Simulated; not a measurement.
DFT, PBE, plane waves, the program's default PAW files: fcc Al, atoms displaced (Al108), 108 atoms. Basis and mesh were picked for this test and aren't claimed converged.

| Property | Value |
|---|---|
| cell | 12.15, 12.15, 12.15 Å; 90, 90, 90° |
| distance to the nearest atom | 2.72 to 2.83 Å |
| task | single point |
| k mesh | 2×2×2 |
| hamiltonian.xc | pbe |
| kind of files | paw |
| scf.occupations.method | fermi_dirac |
| scf.occupations.width | 0.1 eV |
| output.forces | true |
| memory maximum (--max-ram) | 200GiB |
| accuracy | medium (default) |
| basis.precision | auto (default) |
| basis.xc_grid | 2 (default) |
| scf.eigensolver.kind | auto (default) |
| scf.mixing.algorithm | auto (default) |
| scf.mixing.preconditioner | auto (default) |
| scf.convergence.dr2_threshold | 1e-06 (default) |
| scf.lower_state_search | light (default) |
| k-points after symmetry | 8 |
| bands at the start | 270 |
| electrons | 324 |
| plane waves at Γ | 35033 |
| cutoff (eV) | 420 |
| FFT grid | 90×90×90 |
| symmetry operations | 1 |

Machine: one whole node, Arm Neoverse V2, 96 cores on 1 socket, no SMT, 1 L3 cache group; 94 cores' worth of CPU time may be used.

Wall times, medians of two to five repeats, each run alone on the node (launch to exit). Unless noted, each process is bound to its own block of adjacent cores. The times hold for this build (release build for Arm (Neoverse V2), one process with threads). Scratch files lie in a memory file system.

Started as
```bash
OMP_NUM_THREADS=32 DFT_TIMINGS=1 dft run --backend cpu --threads 32 --max-ram 200GiB --events-out run.ndjson --runs-dir run.runs --progress --plain run.yaml
```
(32 threads) it takes 9.9 s and 6 SCF iterations (all cycles of the run, searches included).

**Question.** What happens to the run time with 16 threads, free to use the whole host (workers unbound)?

**Answer.** About 16 s (2 runs within 1 %): 1.6× as long, on 16 cores in place of 32, so 0.82× the core-time. The largest move is in band solves (diag): 7.2 s to 12 s. As resolved by the program: workers bound true against false. Applications of H to a band go from 29491 to 29487. Change in the result: energy under 0.001 meV/atom, forces (largest component) under 0.001 meV/Å.

Keys are those of the program.
